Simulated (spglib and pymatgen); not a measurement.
PbCO3 structure problem

Space group Pnma (No. 62); a = 6.0650 Å, b = 5.1869 Å, c = 8.5430 Å, α = 90.00°, β = 90.00°, γ = 90.00°

| atom | site | symmetry | x | y | z |
|---|---|---|---|---|---|
| Pb | 4c | .m. | 0.2549 | 0.2500 | 0.4161 |
| C | 4c | .m. | 0.0883 | 0.7500 | 0.2579 |
| O | 8d | 1 | 0.0908 | 0.5341 | 0.1817 |
| O | 4c | .m. | 0.0963 | 0.7500 | 0.4090 |

### Question
List the spots of the zero-order Laue zone for the beam along [211].

### Answer
one of each Friedel pair, out to 0.84 1/Å (kinematic intensities, thin crystal, no double diffraction; above 0.5 % of the strongest):

```
hkl      g (1/Å)  d (Å)  I (%)
-------  -------  -----  -----
0 1 -1     0.226  4.434    3.4
1 -1 -1    0.279  3.579     94
1 0 -2     0.286  3.492    100
0 2 -2     0.451  2.217     31
2 -1 -3    0.519  1.927     63
2 -2 -2    0.559  1.790     12
2 0 -4     0.573  1.746     15
1 -3 1     0.613  1.632     25
1 2 -4     0.629  1.591     26
2 -3 -1    0.676  1.479     11
0 3 -3     0.677  1.478     34
2 1 -5     0.699  1.431     12
3 -2 -4    0.783  1.278     36
3 -1 -5    0.790  1.266     35
1 -4 2     0.823  1.216     21
3 -3 -3    0.838  1.193    1.9
```

Structure: Materials Project mp-19893, relaxed with DFT. Analysis: spglib and pymatgen, 0.01 Å.
